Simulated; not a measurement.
This concerns the strain energy of BeSe, cell A over cell B. The value is E(A) − E(B), in meV per atom.

A: BeSe (wurtzite, P6₃mc), 4 atoms in the cell, strained: lattice held at the given values; this is a structure built by hand that this text hasn't matched to a measured one, k-point mesh 10×10×5 on the run's own vectors.
```yaml
crystal:
  lattice:
    - [3.47443, 0.00000, 0.00000]
    - [-1.73722, 3.00895, 0.00000]
    - [0.00000, 0.00000, 6.04597]
  atoms:
    - { symbol: Be, position: [0.66667, 0.33333, 0.99599] }
    - { symbol: Be, position: [0.33333, 0.66667, 0.49599] }
    - { symbol: Se, position: [0.66667, 0.33333, 0.62921] }
    - { symbol: Se, position: [0.33333, 0.66667, 0.12921] }
```

B: BeSe (wurtzite, P6₃mc), 4 atoms in the cell, strained: lattice held at the given values; this is a structure built by hand that this text hasn't matched to a measured one, k-point mesh 9×9×5 on the run's own vectors.
```yaml
crystal:
  lattice:
    - [3.61920, 0.00000, 0.00000]
    - [-1.80960, 3.13432, 0.00000]
    - [0.00000, 0.00000, 5.92742]
  atoms:
    - { symbol: Be, position: [0.66667, 0.33333, 0.99992] }
    - { symbol: Be, position: [0.33333, 0.66667, 0.49992] }
    - { symbol: Se, position: [0.66667, 0.33333, 0.62528] }
    - { symbol: Se, position: [0.33333, 0.66667, 0.12528] }
```

Computed with an electronic-structure code (plane waves, PAW), its PAW set soft_1, cutoff 420 eV. The structures are at rest with PBE, within the held lattices; other levels are single points on them. HSE06 runs on coarser k-point meshes, mended by the PBE difference between the two meshes. Neutral cells; Fermi-Dirac smearing of at most 0.05 eV in the solids, energies taken to zero width. The lattices are those relaxed with PBE or held as stated, so at other levels the solids can be strained, which adds to the spread. A dispersion term (D3(BJ), or D4 for r2SCAN) was computed beside these levels and is taken off wherever the name lacks it. Space groups of crystals are read within 0.01 Å. Nuclei at rest; no vibrational terms.

**Question.** Predict the value from PBE.

**Answer.** 49 meV/atom for A less B, so BeSe (wurtzite, P6₃mc) (B) lies lower.

**Question.** List the value at the remaining levels and say how far they part.

**Answer.** 
| Functional | value (meV/atom) | less PBE |
|---|---|---|
| HSE06 | 41 | -8 |

The levels shown span 8 meV/atom, from HSE06 (41) to PBE (49).

The program is an electronic-structure code.
